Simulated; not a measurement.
# NbAs: a form to analyse

The cell below is in an arbitrary setting: basis, origin, orientation and order of atoms are not standard.

```yaml
crystal:
  lattice:
    - [-3.68432, 3.68874, -0.78690]
    - [2.07904, -4.60116, 4.02584]
    - [-1.57990, 2.63959, 2.10633]
  atoms:
    - { symbol: As, position: [0.25401, 0.14915, 0.20410] }
    - { symbol: Nb, position: [0.75401, 0.14915, 0.20410] }
```

### Question
Determine the space group and list the independent atoms.

### Answer
Cubic, point group m-3m, Pearson symbol cF8, rock salt structure; the primitive cell holds 2 atoms. Sites, in one of the equivalent choices of origin:

Space group Fm-3m (No. 225); a = b = c = 5.2726 Å, α = β = γ = 90.00°

| atom | site | symmetry | x | y | z |
|---|---|---|---|---|---|
| As | 4a | m-3m | 0.0000 | 0.0000 | 0.0000 |
| Nb | 4b | m-3m | 0.5000 | 0.5000 | 0.5000 |

Relaxed structure: PBE, not spin-polarised, no dispersion term. The cell is a decorated prototype, which may or may not be a known phase. Analysis: spglib and pymatgen, 0.01 Å.
